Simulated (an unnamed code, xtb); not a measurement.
One start relaxed at several levels (xtb for GFN2-xTB, else the unnamed code in def2-TZVP; the unnamed code runs unrestricted): Al(Me)2(NH3) (intended: bonds 2 Al–C, 1 Al–N, 6 C–H, 3 H–N), reference geometry (rough xTB geometry).

```xyz
13

Al     0.0900     1.0573     0.1815
C     -1.2947     0.6109    -1.2538
H     -0.9749     0.9357    -2.2507
H     -2.2417     1.1254    -1.0660
H     -1.5507    -0.4523    -1.3470
C     -0.0368     0.0312     1.9419
H      0.8893    -0.4709     2.2462
H     -0.8211    -0.7373     1.9432
H     -0.2918     0.7080     2.7636
N      1.4289    -0.4892    -0.6872
H      0.8903    -1.3410    -0.5591
H      2.3267    -0.6120    -0.2318
H      1.5865    -0.3657    -1.6808
```
Charge 0, spin multiplicity 2.

Bonds are judged by distance (1.2 times the sum of covalent radii, 1.32 for bridging hydrogen, 1.5 where pieces are held stiffly; atoms across a flat four-ring of two O, N, S or halogen bridges, and doubly bridged s-block atoms, are not joined).

The multiplicity alone is fixed; the levels may sit in different spatial states.

| level | first stationary point | lowering from it (kcal/mol) | final structure | point group | Al–C bonds (Å) | Al–N bonds (Å) | C–H bonds (Å) | lowest mode (cm⁻¹) | rough cost (core-s, shared machine) |
|---|---|---|---|---|---|---|---|---|---|
| GFN2-xTB | minimum | 0.0 | same bonds | Cs | 2.039 | 2.219 | 1.095 to 1.098 | 76 | - |
| PBE | minimum | 0.0 | same bonds | Cs | 1.999 | 2.117 | 1.102 to 1.106 | 94 | 300 |
| PBE0 | minimum | 0.0 | same bonds | Cs | 1.987 | 2.094 | 1.095 to 1.098 | 92 | 500 |

GFN2-xTB: This xTB method has no spin polarisation; the multiplicity only sets the occupations.
PBE, PBE0: At the end point <S²> = 0.75.
